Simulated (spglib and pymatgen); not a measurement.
## Ca$_{2}$NiIrO$_{6}$: one structure

Ca₂NiIrO₆: monoclinic, a = 5.4219 Å, b = 5.6318 Å, c = 9.4345 Å, α = 90.00°, β = 124.88°, γ = 90.00°.

Question: Give the spacings of the planes (312) and (032) and the angle between them.

Answer: d(312) = 1.153 Å, d(032) = 1.689 Å, angle between normals 59.5°; both lie in the zone [-4 -6 9].

Question: Give the spacings of the planes (-1 1 1) and (2 3 -1) and the angle between them.

Answer: d(-1 1 1) = 3.906 Å, d(2 3 -1) = 1.514 Å, angle between normals 80.9°; both lie in the zone [-4 1 -5].

Question: Compute d for (1 -2 3) and (023) and their interplanar angle.

Answer: d(1 -2 3) = 1.531 Å, d(023) = 1.902 Å, angle between normals 77.6°; both lie in the zone [-12 -3 2].

Structure: Materials Project mp-1047142, relaxed with DFT. By spglib and pymatgen, symprec 0.01 Å.
